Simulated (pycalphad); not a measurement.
CALPHAD calculation (pycalphad, COST 507 light-alloy database (1999)), 1 atm. The data set is of 1999 and partly superseded. Kinetics are ignored, which matters at the lower temperatures.

Molar enthalpy of Zr-72.36Al (wt.%) in equilibrium (SER reference):

| T (°C) | H (kJ/mol) | phases |
|---|---|---|
| 2077 | 64.32 | liquid |
| 1997 | 61.69 | liquid |
| 1917 | 59.07 | liquid |
| 1837 | 56.45 | liquid |
| 1757 | 53.82 | liquid |
| 1677 | 51.21 | liquid |
| 1597 | 48.60 | liquid |
| 1557 | 47.29 | liquid |
| 1517 | 45.99 | liquid |
| 1437 | 39.86 | liquid + AL3ZR |
| 1357 | 34.33 | liquid + AL3ZR |
| 1277 | 30.19 | liquid + AL3ZR |
| 1197 | 26.70 | liquid + AL3ZR |
| 1117 | 23.57 | liquid + AL3ZR |
| 1037 | 20.64 | liquid + AL3ZR |
| 957 | 17.85 | liquid + AL3ZR |
| 877 | 15.16 | liquid + AL3ZR |
| 797 | 12.52 | liquid + AL3ZR |
| 717 | 9.90 | liquid + AL3ZR |
| 637 | 0.92 | fcc + AL3ZR |
| 597 | -0.39 | fcc + AL3ZR |
| 557 | -1.67 | fcc + AL3ZR |
| 477 | -4.13 | fcc + AL3ZR |
| 397 | -6.50 | fcc + AL3ZR |
| 317 | -8.78 | fcc + AL3ZR |
| 237 | -11.00 | fcc + AL3ZR |

Cooling from 1517 °C to 637 °C, across the freezing range, releases 45.1 kJ/mol, or 1350 J/g. The slope is 33 J/(mol K) in the liquid and 33 J/(mol K) just below the solidus, where it includes any heat of precipitation. Liquidus 1488 °C, solidus 661 °C. Changes were sought between steps of 40 K, so a narrower field can be missed.

Database names, with the compositions (at.%) that they take in these runs: AL3ZR: Al 75 Zr 25.
